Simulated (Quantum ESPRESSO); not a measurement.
# Gap and tunnelling decay at a withheld lattice constant: ZnS, zinc blende or diamond type

Method. Quantum ESPRESSO 7.5 (pw.x, pwcond.x with ikind = 0), PBE, GBRV ultrasoft, cubic crystals. κ is the slowest decay along [001] at mid-gap among three points across the current.

```tsv
a (Å)	gap on the mesh (eV)	κ (1/Å)
5.287	2.392	0.173
5.368	2.191	0.161
5.450	1.994	0.150
5.614	1.623	0.127
```

To predict: What are gap and κ at a = 5.532 Å?

**Fit.** A line through the rows at 5.450 and 5.614 Å gives a gap of 1.994 + 0.500 × (1.623 − 1.994) = 1.81 eV and κ = 0.139 1/Å. The two-band model κ = 0.5123 √(m* E_g/4) needs m* = 0.172 at 5.450 Å; with that mass and the new gap, κ = 0.143 1/Å.

**The withheld run.** The gap is 1.805 eV and κ = 0.138 1/Å. The line misses the gap by +0.004 eV and κ by +0.4 %; the two-band estimate misses κ by +3.5 %.

**Limits.** The structure type is imposed. Local and semilocal gaps and decay constants are too small; no spin-orbit coupling. For an indirect gap m* is a fitting number alone.

Measured cost of this study's runs, whether or not they are used above (PBE, ZnS, 4 atoms), all on 4 MPI ranks of Intel Xeon at 2.70GHz, shared host:

| program | run | k-mesh | cutoff | runs | wall time |
| --- | --- | --- | --- | --- | --- |
| Quantum ESPRESSO's pw.x | SCF | 6×6×6 | 40 Ry | 5 | 15 to 19 s each |
| Quantum ESPRESSO's pwcond.x | complex bands | – | – | 5 | 3.8 to 6.9 min each |

Each time is that of one step. Some steps read the files of earlier runs, which need not all be listed here.

[Logs are printed without paths, hosts, clocks, repeated set-up lines and the standing remarks that a program may print on its own settings, such as how far it seeks lower states.]
